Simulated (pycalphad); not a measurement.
Computed with pycalphad from the COST 507 light-alloy database (1999), at 1 atm. These are 1990s assessments: newer ones move some temperatures and phases. Kinetics are ignored, which matters at the lower temperatures.

Molar enthalpy of Al-21.13Fe-0.6325Mn (wt.%) in equilibrium (SER reference):

```
T (K)  H (kJ/mol)            phases
-----  ----------  ----------------
1850        49.90            LIQUID
1775        47.39            LIQUID
1700        44.90            LIQUID
1625        42.42            LIQUID
1550        39.96            LIQUID
1475        37.51            LIQUID
1400        35.07            LIQUID
1350        33.45            LIQUID
1325        32.64            LIQUID
1250        25.08  LIQUID + AL13FE4
1175        20.24  LIQUID + AL13FE4
1100        16.42  LIQUID + AL13FE4
1025        13.14  LIQUID + AL13FE4
950         10.18  LIQUID + AL13FE4
925          3.52  FCC_A1 + AL13FE4
900          2.68  FCC_A1 + AL13FE4
875          1.85  FCC_A1 + AL13FE4
800         -0.54  AL13FE4 + FCC_A1
725         -2.82  AL13FE4 + FCC_A1
650         -5.03  AL13FE4 + FCC_A1
575         -7.17  AL13FE4 + FCC_A1
500         -9.24  AL13FE4 + FCC_A1
```

Cooling from 1325 K to 925 K, across the freezing range, releases 29.1 kJ/mol, or 958 J/g. The slope is 32 J/(mol K) in the liquid and 34 J/(mol K) just below the solidus, where it includes any heat of precipitation. Liquidus 1324 K, solidus 927 K. Changes were sought between steps of 25 K, so a narrower field can be missed.

Database names, with the compositions (at.%) that they take in these runs: AL13FE4: Al 76 Fe 23 Mn 0. FCC_A1 is fcc.
